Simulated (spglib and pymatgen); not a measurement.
Space group I4/mcm (No. 140); a = 8.313 Å, b = 8.313 Å, c = 11.963 Å, α = 90.00°, β = 90.00°, γ = 90.00°

| atom | site | symmetry | x | y | z |
|---|---|---|---|---|---|
| Sr | 4a | 422 | 0.0000 | 0.0000 | 0.2500 |
| Cu | 16l | ..m | 0.1177 | 0.3823 | 0.1784 |
| Cu | 16k | m.. | 0.0621 | 0.2028 | 0.0000 |
| Cu | 4d | m.mm | 0.0000 | 0.5000 | 0.0000 |
| Ge | 16l | ..m | 0.3209 | 0.1791 | 0.1218 |

Question: Describe the stacking of atomic layers parallel to (100) and the surface mesh of an ideal cut.

Answer: Surface mesh 8.313 Å × 11.963 Å, angle 90.0°, area 99.45 Å². The stacking repeats (up to a lateral shift) every 4.157 Å. Layers (atoms within 0.1 Å grouped), per mesh:

| layer | height (Å) | atoms | gap to next (Å) |
|---|---|---|---|
| 1 | 0.00 | Cu2 | 0.20 |
| 2 | 0.20 | Ge4 | 0.51 |
| 3 | 0.71 | Cu4 | 0.46 |
| 4 | 1.17 | Cu2 | 0.52 |
| 5 | 1.69 | Cu2 Sr2 | 0.52 |
| 6 | 2.20 | Cu2 | 0.46 |
| 7 | 2.66 | Cu4 | 0.51 |
| 8 | 3.17 | Ge4 | 0.20 |
| 9 | 3.37 | Cu2 | 0.79 |

Structure: Materials Project mp-11144, relaxed with DFT. (spglib and pymatgen; tolerance 0.01 Å.)
